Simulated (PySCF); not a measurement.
Gas-phase reaction: Ge3H8 + O = GeO + 2 GeH4

Computed with PySCF and rigid-rotor harmonic-oscillator thermochemistry at 1 bar. † marks an energy on the PBE0/def2-TZVP geometry and frequencies; other levels use their own. CCSD(T) freezes the core. 6-31G* has spherical d functions here. Open shells (unrestricted): O (multiplicity 3, electronic degeneracy 9); the rest are closed-shell singlets. Spin-orbit splitting is ignored; it lowers the true energy and changes the entropy of O. B3LYP is the form with VWN-RPA correlation. Ge: all electrons, no relativistic terms. CCSD(T) isn't extrapolated to the basis-set limit. The harmonic model lacks anharmonicity and excited electronic states, which grow with temperature; levels with a mode under 35 cm⁻¹ are left out. Internal rotation in Ge3H8 is treated as a harmonic vibration of one conformer, which makes the entropy rough. Warning, large T1 diagnostic: GeO (CCSD(T)/def2-SVP†).

```csv
level,"ΔE electronic, kJ","ΔH°(298 K), kJ","ΔS°(298 K), J/K","ΔG°(800 K), kJ"
B3LYP/6-31G*,-321,-323,108,-401
B3LYP/def2-TZVP†,-336,-338,110,-417
CCSD(T)/def2-SVP†,-295,-297,110,-377
HF/6-31G*,-61,-63,113,-145
HF/def2-TZVP†,-87,-89,110,-169
M06-2X/def2-TZVP†,-304,-306,110,-386
PBE/def2-SVP,-346,-348,108,-426
PBE/def2-TZVP†,-349,-351,110,-431
LDA/def2-TZVP†,-377,-379,110,-459
ωB97X-V/def2-TZVP†,-295,-297,110,-377
```
ΔH° is lowest at LDA/def2-TZVP† and highest at HF/6-31G*. No reference value is set beside these.
